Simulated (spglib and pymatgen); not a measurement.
HfNi: a form to analyse

```cif
data_Hf4Ni4
_chemical_formula_sum 'Hf4 Ni4'
_space_group_name_H-M_alt 'Cmcm'
_space_group_IT_number 63
_space_group_name_Hall '-C 2c 2'
_cell_length_a 3.20186
_cell_length_b 9.83388
_cell_length_c 4.03489
_cell_angle_alpha 90.000
_cell_angle_beta 90.000
_cell_angle_gamma 90.000
loop_
_atom_site_label
_atom_site_type_symbol
_atom_site_symmetry_multiplicity
_atom_site_Wyckoff_symbol
_atom_site_fract_x
_atom_site_fract_y
_atom_site_fract_z
_atom_site_occupancy
Hf1 Hf 4 c 0.00000 0.13899 0.75000 1
Ni1 Ni 4 c 0.00000 0.58425 0.25000 1
```

Compute the powder pattern for neutron radiation (λ = 1.5401 Å).

Simulated powder pattern, neutron, λ = 1.5401 Å (kinematic, ideal powder, no thermal factors, coherent scattering alone; the 30 strongest lines at most, above 1 %, up to 2θ = 90°):

```json
[
 {"2θ (°)": "18.02", "I/Imax (%)": "9.7", "hkl": "(020)"},
 {"2θ (°)": "29.30", "I/Imax (%)": "8.7", "hkl": "(110)"},
 {"2θ (°)": "36.51", "I/Imax (%)": "29", "hkl": "(040)"},
 {"2θ (°)": "36.95", "I/Imax (%)": "89", "hkl": "(111)"},
 {"2θ (°)": "39.29", "I/Imax (%)": "14", "hkl": "(130)"},
 {"2θ (°)": "43.04", "I/Imax (%)": "36", "hkl": "(041)"},
 {"2θ (°)": "44.88", "I/Imax (%)": "41", "hkl": "(002)"},
 {"2θ (°)": "45.48", "I/Imax (%)": "100", "hkl": "(131)"},
 {"2θ (°)": "48.73", "I/Imax (%)": "3.0", "hkl": "(022)"},
 {"2θ (°)": "54.50", "I/Imax (%)": "5.8", "hkl": "(112)"},
 {"2θ (°)": "54.71", "I/Imax (%)": "7.7", "hkl": "(150)"},
 {"2θ (°)": "56.05", "I/Imax (%)": "3.6", "hkl": "(060)"},
 {"2θ (°)": "57.50", "I/Imax (%)": "28", "hkl": "(200)"},
 {"2θ (°)": "59.18", "I/Imax (%)": "26", "hkl": "(042)"},
 {"2θ (°)": "60.94", "I/Imax (%)": "6.2", "hkl": "(061)"},
 {"2θ (°)": "61.15", "I/Imax (%)": "13", "hkl": "(132)"},
 {"2θ (°)": "70.06", "I/Imax (%)": "20", "hkl": "(240)"},
 {"2θ (°)": "73.36", "I/Imax (%)": "10", "hkl": "(152)"},
 {"2θ (°)": "73.54", "I/Imax (%)": "32", "hkl": "(170)"},
 {"2θ (°)": "74.44", "I/Imax (%)": "31", "hkl": "(241)"},
 {"2θ (°)": "74.51", "I/Imax (%)": "4.9", "hkl": "(062)"},
 {"2θ (°)": "75.77", "I/Imax (%)": "38", "hkl": "(202)"},
 {"2θ (°)": "77.50", "I/Imax (%)": "28", "hkl": "(113)"},
 {"2θ (°)": "77.85", "I/Imax (%)": "10", "hkl": "(171)"},
 {"2θ (°)": "81.48", "I/Imax (%)": "14", "hkl": "(043)"},
 {"2θ (°)": "81.82", "I/Imax (%)": "21", "hkl": "(081)"},
 {"2θ (°)": "83.20", "I/Imax (%)": "42", "hkl": "(133)"},
 {"2θ (°)": "84.50", "I/Imax (%)": "4.2", "hkl": "(260)"},
 {"2θ (°)": "87.15", "I/Imax (%)": "32", "hkl": "(242)"},
 {"2θ (°)": "88.69", "I/Imax (%)": "7.8", "hkl": "(261)"}
]
```

Coordinates from mp-1018056 of the Materials Project (computed, not measured). By spglib and pymatgen, symprec 0.01 Å.
